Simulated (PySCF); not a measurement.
C3H6O2Si, SMILES C[C@H]1O[SiH2]C1=O. Geometry optimised at PBE0-D3(BJ)/def2-SVP. The structure was generated by enumeration; whether it is a known compound was not checked.

Computed equilibrium geometry at PBE0-D3(BJ)/def2-SVP (PySCF confirms it by a frequency run) as Cartesian coordinates in Å:
```xyz
12

C      2.1227    -0.0787    -0.0516
C      0.7260    -0.6519    -0.0723
O      0.0785    -0.5942     1.2045
Si    -1.2951     0.3037     0.7813
C     -0.2882     0.1821    -0.8915
O     -0.2531     0.5152    -2.0354
H      2.5524    -0.1094    -1.0637
H      2.1092     0.9661     0.2940
H      2.7636    -0.6592     0.6275
H      0.7380    -1.6935    -0.4489
H     -2.5816    -0.4430     0.9014
H     -1.4156     1.6111     1.4903
```
Charge 0, spin multiplicity 1.
